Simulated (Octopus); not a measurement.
SMILES: S
```xyz
3

S      0.4769     0.0000     0.0000
H     -0.4682     0.0000    -0.9658
H     -0.4682     0.0000     0.9658
```
Charge 0, spin multiplicity 1.
The geometry was relaxed with LDA in Octopus (forces under 0.06 eV/Å on a finer grid). It is a stationary point with the symmetry of its GFN2-xTB start, without a frequency check.

Method: Sternheimer linear response, adiabatic LDA in Octopus 16.4; grid spacing 0.2 Å, spheres of 5 Å around the atoms; Troullier-Martins for S H.

Q: Give the static polarisability tensor in the frame of these coordinates (Å³), and its mean.

A: 
```
3.85  0.00  0.00
0.00  3.98  0.00
0.00  0.00  3.83
```
Mean 3.89 Å³ = 26.2 bohr³.

Q: How does the mean change with photon energy below the first excitation?

A: 3.93 Å³ at 1.17 eV (+1.2 %); 4.05 Å³ at 2.10 eV (+4.1 %); 4.08 Å³ at 2.33 eV (+5.0 %); 4.71 Å³ at 4.21 eV (+21.2 %).

Q: And the first hyperpolarisability β∥ along the dipole moment, in atomic units (Taylor convention, β∥ = (1/5) Σᵢ (βzii + βizi + βiiz) with z along the dipole)?

A: static -22; second-harmonic generation at 1.17 eV -26; second-harmonic generation at 2.10 eV -48. No wider box was run for it, and β converges more slowly with the radius than α.

In a box wider by 1.5 Å the mean becomes 3.91 Å³.
